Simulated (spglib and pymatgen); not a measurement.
```
GdSn3
1.0
    4.71035     0.00000     0.00000
    0.00000     4.71035     0.00000
    0.00000     0.00000     4.71035
Gd Sn
1 3
Direct
  0.00000   0.00000   0.00000
  0.50000   0.00000   0.50000
  0.00000   0.50000   0.50000
  0.50000   0.50000   0.00000
```

**Question.** Compute the reciprocal basis b1, b2, b3 (a_i·b_j = 2π δ_ij).

**Answer.** rows in 1/Å:
```
1.3339  0.0000  0.0000
0.0000  1.3339  0.0000
0.0000  0.0000  1.3339
```

Zone volume 2.373 Å⁻³.

**Question.** Reduce the Γ-centred 5×5×5 Monkhorst–Pack mesh by symmetry and time reversal: how many points are left?

**Answer.** 10 of 125.

Structure: Materials Project mp-19919, relaxed with DFT. By spglib and pymatgen, symprec 0.01 Å.
